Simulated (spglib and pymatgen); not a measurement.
## Lu2InPd2 in P4/mbm

```cif
data_In2Lu4Pd4
_chemical_formula_sum 'Lu4 In2 Pd4'
_space_group_name_H-M_alt 'P4/mbm'
_space_group_IT_number 127
_space_group_name_Hall '-P 4 2ab'
_cell_length_a 7.64503
_cell_length_b 7.64503
_cell_length_c 3.53748
_cell_angle_alpha 90.000
_cell_angle_beta 90.000
_cell_angle_gamma 90.000
loop_
_atom_site_label
_atom_site_type_symbol
_atom_site_symmetry_multiplicity
_atom_site_Wyckoff_symbol
_atom_site_fract_x
_atom_site_fract_y
_atom_site_fract_z
_atom_site_occupancy
Lu1 Lu 4 h 0.32833 0.17167 0.50000 1
In1 In 2 a 0.00000 0.00000 0.00000 1
Pd1 Pd 4 g 0.12857 0.37143 0.00000 1
```

Q: Do the factor-group analysis of the Γ-point phonons.

A: Point group 4/mmm, 10 atoms in the primitive cell, 30 modes. Γ = 2A1g + 2A2g + 2B1g + 2B2g + 2Eg + A1u + 3A2u + 2B1u + 6Eu. Acoustic: A2u + Eu. IR active: 2A2u + 5Eu. Raman active: 2A1g + 2B1g + 2B2g + 2Eg. Silent: 2A2g + A1u + 2B1u. (Labels as in phonopy's character tables, standard setting.)

The structure is the DFT-relaxed one (GGA, GGA+U or r2SCAN) of Materials Project entry mp-12691. By spglib and pymatgen, symprec 0.01 Å.
